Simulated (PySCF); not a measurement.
C3H11ClSi2.

```xyz
17

C     -2.0743    -1.1407     1.5239
C     -0.5636    -0.8926     1.4812
Si    -0.0022     0.2452     0.0887
C     -0.8567     1.9122     0.1636
Si     2.3341     0.4476     0.0104
Cl    -0.5584    -0.6654    -1.7253
H     -2.6354    -0.2081     1.6972
H     -2.3454    -1.8407     2.3304
H     -2.4313    -1.5701     0.5744
H     -0.2109    -0.4483     2.4317
H     -0.0175    -1.8474     1.3752
H     -0.5411     2.5578    -0.6706
H     -0.6182     2.4285     1.1085
H     -1.9504     1.7909     0.1025
H      2.9649    -0.9013    -0.1250
H      2.7423     1.2903    -1.1554
H      2.8561     1.0886     1.2603
```
Charge 0, spin multiplicity 1.

Geometry optimised at r2SCAN-D4/def2-SVP. The structure was generated by enumeration; whether it is a known compound was not checked. The values are those of a single conformer.

Computed with PBE/pcSseg-1 in PySCF. Non-relativistic, no solvent.

Problem. Give the absolute GIAO shielding of each atom: isotropic value and principal components (ppm). (The exact figures need the calculation; the answer reports its results.)

Solution. 
```json
[
 {"atom": "C1", "σ(iso)": "172.3", "σ11": "165.5", "σ22": "168.9", "σ33": "182.5", "span": "17.0"},
 {"atom": "C2", "σ(iso)": "162.8", "σ11": "154.2", "σ22": "165.7", "σ33": "168.6", "span": "14.4"},
 {"atom": "Si3", "σ(iso)": "295.4", "σ11": "256.3", "σ22": "292.7", "σ33": "337.2", "span": "80.9"},
 {"atom": "C4", "σ(iso)": "177.9", "σ11": "163.3", "σ22": "178.9", "σ33": "191.6", "span": "28.4"},
 {"atom": "Si5", "σ(iso)": "444.1", "σ11": "432.6", "σ22": "440.0", "σ33": "459.7", "span": "27.1"},
 {"atom": "Cl6", "σ(iso)": "935.2", "σ11": "861.6", "σ22": "940.5", "σ33": "1003.6", "span": "142.0"},
 {"atom": "H7", "σ(iso)": "30.3", "σ11": "25.3", "σ22": "29.6", "σ33": "36.0", "span": "10.7"},
 {"atom": "H8", "σ(iso)": "29.9", "σ11": "24.7", "σ22": "27.3", "σ33": "37.8", "span": "13.1"},
 {"atom": "H9", "σ(iso)": "29.8", "σ11": "24.5", "σ22": "30.2", "σ33": "34.7", "span": "10.2"},
 {"atom": "H10", "σ(iso)": "30.5", "σ11": "25.9", "σ22": "29.4", "σ33": "36.1", "span": "10.2"},
 {"atom": "H11", "σ(iso)": "30.1", "σ11": "25.7", "σ22": "29.4", "σ33": "35.4", "span": "9.7"},
 {"atom": "H12", "σ(iso)": "30.6", "σ11": "26.6", "σ22": "28.4", "σ33": "36.7", "span": "10.1"},
 {"atom": "H13", "σ(iso)": "31.1", "σ11": "27.2", "σ22": "27.9", "σ33": "38.3", "span": "11.1"},
 {"atom": "H14", "σ(iso)": "30.3", "σ11": "26.0", "σ22": "29.0", "σ33": "35.8", "span": "9.8"},
 {"atom": "H15", "σ(iso)": "27.7", "σ11": "24.5", "σ22": "25.9", "σ33": "32.7", "span": "8.2"},
 {"atom": "H16", "σ(iso)": "27.6", "σ11": "24.4", "σ22": "25.8", "σ33": "32.7", "span": "8.3"},
 {"atom": "H17", "σ(iso)": "27.7", "σ11": "24.4", "σ22": "25.7", "σ33": "33.1", "span": "8.7"}
]
```
